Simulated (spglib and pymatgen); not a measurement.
TbTiGe in I4/mmm

```cif
data_Ge4Tb4Ti4
_chemical_formula_sum 'Tb4 Ti4 Ge4'
_space_group_name_H-M_alt 'I4/mmm'
_space_group_IT_number 139
_space_group_name_Hall '-I 4 2'
_cell_length_a 4.03058
_cell_length_b 4.03058
_cell_length_c 15.38826
_cell_angle_alpha 90.000
_cell_angle_beta 90.000
_cell_angle_gamma 90.000
loop_
_atom_site_label
_atom_site_type_symbol
_atom_site_symmetry_multiplicity
_atom_site_Wyckoff_symbol
_atom_site_fract_x
_atom_site_fract_y
_atom_site_fract_z
_atom_site_occupancy
Tb1 Tb 4 e 0.00000 0.00000 0.32534 1
Ti1 Ti 4 c 0.00000 0.50000 0.00000 1
Ge1 Ge 4 e 0.00000 0.00000 0.12282 1
```

Describe the stacking of atomic layers parallel to (001) and the surface mesh of an ideal cut.

Surface mesh 4.031 Å × 4.031 Å, angle 90.0°, area 16.25 Å². The stacking repeats (up to a lateral shift) every 7.694 Å. Layers (atoms within 0.1 Å grouped), per mesh:

```
layer  height (Å)  atoms  gap to next (Å)
-----  ----------  -----  ---------------
1            0.00     Tb             0.80
2            0.80     Ge             1.89
3            2.69    Ti2             1.89
4            4.58     Ge             0.80
5            5.38     Tb             2.32
```

Structure: Materials Project mp-10078, relaxed with DFT. By spglib and pymatgen, symprec 0.01 Å.
